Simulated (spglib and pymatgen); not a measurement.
Space group C2 (No. 5); a = 12.643 Å, b = 7.390 Å, c = 7.324 Å, α = 90.00°, β = 124.68°, γ = 90.00°

```tsv
atom	site	symmetry	x	y	z
Rb	4c	1	0.3579	0.4643	0.6095
Ti	2a	2	0.0000	0.4986	0.0000
W	4c	1	0.2498	0.2482	0.0001
W	2b	2	0.5000	0.9981	0.5000
O	4c	1	0.3127	0.4996	0.0609
O	4c	1	0.0610	0.5013	0.3144
O	4c	1	0.1273	0.3134	0.0622
O	4c	1	0.3742	0.1865	0.3129
O	4c	1	0.1268	0.6871	0.0607
O	4c	1	0.1265	0.3133	0.6870
```

Task: Expand the sites to the full conventional cell.

Result: 36 atoms, in fractional coordinates:

| atom | x | y | z |
|---|---|---|---|
| Rb | 0.1421 | 0.9643 | 0.3905 |
| Rb | 0.3579 | 0.4643 | 0.6095 |
| Rb | 0.6421 | 0.4643 | 0.3905 |
| Rb | 0.8579 | 0.9643 | 0.6095 |
| Ti | 0.0000 | 0.4986 | 0.0000 |
| Ti | 0.5000 | 0.9986 | 0.0000 |
| W | 0.2498 | 0.2482 | 0.0001 |
| W | 0.2502 | 0.7482 | 0.9999 |
| W | 0.7498 | 0.7482 | 0.0001 |
| W | 0.7502 | 0.2482 | 0.9999 |
| W | 0.0000 | 0.4981 | 0.5000 |
| W | 0.5000 | 0.9981 | 0.5000 |
| O | 0.1873 | 0.9996 | 0.9391 |
| O | 0.3127 | 0.4996 | 0.0609 |
| O | 0.6873 | 0.4996 | 0.9391 |
| O | 0.8127 | 0.9996 | 0.0609 |
| O | 0.0610 | 0.5013 | 0.3144 |
| O | 0.4390 | 0.0013 | 0.6856 |
| O | 0.5610 | 0.0013 | 0.3144 |
| O | 0.9390 | 0.5013 | 0.6856 |
| O | 0.1273 | 0.3134 | 0.0622 |
| O | 0.3727 | 0.8134 | 0.9378 |
| O | 0.6273 | 0.8134 | 0.0622 |
| O | 0.8727 | 0.3134 | 0.9378 |
| O | 0.1258 | 0.6865 | 0.6871 |
| O | 0.3742 | 0.1865 | 0.3129 |
| O | 0.6258 | 0.1865 | 0.6871 |
| O | 0.8742 | 0.6865 | 0.3129 |
| O | 0.1268 | 0.6871 | 0.0607 |
| O | 0.3732 | 0.1871 | 0.9393 |
| O | 0.6268 | 0.1871 | 0.0607 |
| O | 0.8732 | 0.6871 | 0.9393 |
| O | 0.1265 | 0.3133 | 0.6870 |
| O | 0.3735 | 0.8133 | 0.3130 |
| O | 0.6265 | 0.8133 | 0.6870 |
| O | 0.8735 | 0.3133 | 0.3130 |

Coordinates from mp-1219784 of the Materials Project (computed, not measured). Analysis: spglib and pymatgen, 0.01 Å.
